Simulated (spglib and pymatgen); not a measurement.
Space group Amm2 (No. 38); a = 8.3984 Å, b = 5.1479 Å, c = 8.5526 Å, α = 90.00°, β = 90.00°, γ = 90.00°

```csv
atom,site,symmetry,x,y,z
Zr,4c,.m.,0.3185,0.0000,0.6737
Zr,4c,.m.,0.1980,0.0000,0.3371
V,2b,mm2,0.5000,0.5000,0.6479
V,4d,m..,0.0000,0.2522,0.0885
V,2a,mm2,0.0000,0.0000,0.8305
Co,4c,.m.,0.2520,0.0000,0.0048
Co,4e,m..,0.5000,0.2446,0.4072
```

Problem. How many optical modes are there at Γ, of which symmetry, and which show in IR and Raman spectra?

Solution. Point group mm2, 12 atoms in the primitive cell, 36 modes. Γ = 12A1 + 5A2 + 10B1 + 9B2. Acoustic: A1 + B1 + B2. IR active: 11A1 + 9B1 + 8B2. Raman active: 11A1 + 5A2 + 9B1 + 8B2. Silent: none. (Labels as in phonopy's character tables, standard setting.)

The structure is the DFT-relaxed one (GGA, GGA+U or r2SCAN) of Materials Project entry mp-1215324. By spglib and pymatgen, symprec 0.01 Å.
